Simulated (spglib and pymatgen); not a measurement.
**Li3Fe4SbO8 in C2/m**

Space group C2/m (No. 12); a = 10.401 Å, b = 6.298 Å, c = 6.282 Å, α = γ = 90.00°, β = 125.91°

```tsv
atom	site	symmetry	x	y	z
Li	4e	-1	0.2500	0.2500	0.0000
Li	2c	2/m	0.5000	0.5000	0.5000
Fe	2a	2/m	0.0000	0.0000	0.0000
Fe	4f	-1	0.2500	0.2500	0.5000
Fe	2d	2/m	0.0000	0.5000	0.5000
Sb	2b	2/m	0.0000	0.5000	0.0000
O	4i	m	0.2392	0.5000	0.2459
O	8j	1	0.4936	0.2289	0.2238
O	4i	m	0.2492	0.0000	0.2713
```

Do the factor-group analysis of the Γ-point phonons.

Point group 2/m, 16 atoms in the primitive cell, 48 modes. Γ = 7Ag + 5Bg + 15Au + 21Bu. Acoustic: Au + 2Bu. IR active: 14Au + 19Bu. Raman active: 7Ag + 5Bg. Silent: none. (Labels as in phonopy's character tables, standard setting.)

The structure is the DFT-relaxed one (GGA, GGA+U or r2SCAN) of Materials Project entry mp-756320. By spglib and pymatgen, symprec 0.01 Å.
